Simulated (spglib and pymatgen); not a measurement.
**LaGaPt in Pnma**

Space group Pnma (No. 62); a = 7.2925 Å, b = 4.5598 Å, c = 7.7905 Å, α = 90.00°, β = 90.00°, γ = 90.00°

```csv
atom,site,symmetry,x,y,z
La,4c,.m.,0.0257,0.2500,0.3057
Ga,4c,.m.,0.1628,0.2500,0.9249
Pt,4c,.m.,0.2147,0.7500,0.1004
```

The cell is strained by -3 % along [110]; perpendicular directions and fractional coordinates are kept.

Task: Give the symmetry of the changed crystal and its independent sites.

Result: Monoclinic, point group 2/m (order 4, from 8), Pearson symbol mP12. Sites in one of the equivalent settings:

Space group P2₁/c (No. 14); a = 4.5217 Å, b = 7.7905 Å, c = 7.1359 Å, α = γ = 90.00°, β = 91.57°

```json
[
 {"atom": "La", "site": "4e", "symmetry": "1", "x": "0.2500", "y": "0.6943", "z": "0.0257"},
 {"atom": "Ga", "site": "4e", "symmetry": "1", "x": "0.2500", "y": "0.0751", "z": "0.1628"},
 {"atom": "Pt", "site": "4e", "symmetry": "1", "x": "0.2500", "y": "0.3996", "z": "0.2853"}
]
```

Coordinates from mp-1095587 of the Materials Project (computed, not measured). Analysis: spglib and pymatgen, 0.01 Å.
